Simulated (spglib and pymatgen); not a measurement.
Rb₂NaCoF₆ in Fm-3m

Space group Fm-3m (No. 225); a = b = c = 8.466 Å, α = β = γ = 90.00°

```csv
atom,site,symmetry,x,y,z
Rb,8c,-43m,0.2500,0.2500,0.2500
Na,4b,m-3m,0.5000,0.5000,0.5000
Co,4a,m-3m,0.0000,0.0000,0.0000
F,24e,4m.m,0.0000,0.0000,0.2228
```

How many optical modes are there at Γ, of which symmetry, and which show in IR and Raman spectra?

Point group m-3m, 10 atoms in the primitive cell, 30 modes. Γ = A1g + Eg + T1g + 2T2g + 5T1u + T2u. Acoustic: T1u. IR active: 4T1u. Raman active: A1g + Eg + 2T2g. Silent: T1g + T2u. (Labels as in phonopy's character tables, standard setting.)

Which tensor components does the point group allow?


| Property | Value |
|---|---|
| Point group | m-3m |
| Centre of inversion | yes |
| Chiral (Sohncke) group | no |
| Spontaneous polarisation | forbidden |
| Dielectric tensor | 1 independent; non-zero ε11, ε22, ε33 |
| Piezoelectric tensor | all zero |
| Elastic tensor | 3 independent; non-zero C11, C12, C13, C22, C23, C33, C44, C55, C66 |

(Cartesian frame: a along x, b in the xy plane; Voigt indices.)

Coordinates from mp-559563 of the Materials Project (computed, not measured). Analysis: spglib and pymatgen, 0.01 Å.
